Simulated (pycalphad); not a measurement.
Phase fractions of Al-29.93W (wt.%)

CALPHAD calculation (pycalphad, COST 507 light-alloy database (1999)), 1 atm. The data set is of 1999 and partly superseded. Phase fractions are per mole of atoms.

| T (K) | liquid | AL4W | AL5W | AL12W | fcc |
|---|---|---|---|---|---|
| 1550 | 1.000 | - | - | - | - |
| 1500 | 0.882 | 0.118 | - | - | - |
| 1450 | 0.814 | 0.186 | - | - | - |
| 1400 | 0.776 | 0.224 | - | - | - |
| 1350 | 0.752 | 0.248 | - | - | - |
| 1300 | 0.737 | 0.263 | - | - | - |
| 1250 | 0.726 | 0.274 | - | - | - |
| 1200 | 0.719 | 0.281 | - | - | - |
| 1125 | 0.654 | - | 0.346 | - | - |
| 1075 | … | - | … | - | - |
| 1025 | … | - | … | - | - |
| 975 | 0.647 | - | 0.353 | - | - |
| 925 | - | - | - | 0.766 | 0.234 |
| 875 | - | - | - | 0.766 | 0.234 |
| 825 | - | - | - | 0.767 | 0.233 |
| 775 | - | - | - | 0.767 | 0.233 |
| 725 | - | - | - | 0.767 | 0.233 |
| 675 | - | - | - | 0.767 | 0.233 |
| 625 | - | - | - | 0.767 | 0.233 |
| 575 | - | - | - | 0.767 | 0.233 |
| 525 | - | - | - | 0.767 | 0.233 |

Task: Fill in the missing entries.

Result: 
- 1075, liquid: 0.650
- 1075, AL5W: 0.350
- 1025, liquid: 0.648
- 1025, AL5W: 0.352

Database names, with the compositions (at.%) that they take in these runs: AL4W: Al 80 W 20; AL5W: Al 83 W 17; AL12W: Al 92 W 8.
